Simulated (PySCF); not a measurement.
Gas-phase reaction: 2 SiHCl + 6 SiH₂Cl ⇌ 4 SiHCl₂ + i-Si₄H₁₀

Energies from PySCF, thermal terms from the rigid-rotor harmonic-oscillator model, ideal gas at 1 bar. † marks an energy on the PBE0/def2-TZVP geometry and frequencies; other levels use their own. MP2 and CCSD(T) freeze the core. 6-31G* has spherical d functions here. Open shells (unrestricted): SiH₂Cl (multiplicity 2), SiHCl₂ (multiplicity 2); the rest are closed-shell singlets. B3LYP is the form with VWN-RPA correlation. SiHCl, SiH₂Cl, SiHCl₂: computed as isolated molecules; such fragments, hydroxides, amides, oligomers or adducts are transient or little studied in the gas. MP2 isn't extrapolated to the basis-set limit; its ΔH°(298 K) is -724.3 kJ in def2-SVP and -747.9 kJ in def2-TZVPP. CCSD(T) isn't extrapolated to the basis-set limit. The harmonic model lacks anharmonicity and excited electronic states, which grow with temperature; levels with a mode under 35 cm⁻¹ are left out. Internal rotation in i-Si₄H₁₀ is treated as a harmonic vibration of one conformer, which makes the entropy rough.

| level | ΔE electronic, kJ | ΔH°(298 K), kJ | ΔS°(298 K), J/K | ΔG°(600 K), kJ |
|---|---|---|---|---|
| B3LYP/6-31G* | -698 | -669 | -479 | -385 |
| BLYP/def2-TZVP† | -660 | -632 | -480 | -347 |
| CCSD(T)/def2-SVP† | -716 | -687 | -480 | -403 |
| MP2/def2-SVP† | -753 | -724 | -480 | -440 |
| MP2/def2-TZVPP† | -776 | -748 | -480 | -463 |
| PBE/def2-SVP | -766 | -737 | -479 | -454 |
| PBE0/def2-TZVP | -770 | -741 | -480 | -457 |
| LDA/def2-TZVP† | -867 | -838 | -480 | -554 |
| ωB97M-V/def2-TZVP† | -752 | -723 | -480 | -438 |
ΔH° is lowest at LDA/def2-TZVP† and highest at BLYP/def2-TZVP†. No reference value is set beside these.
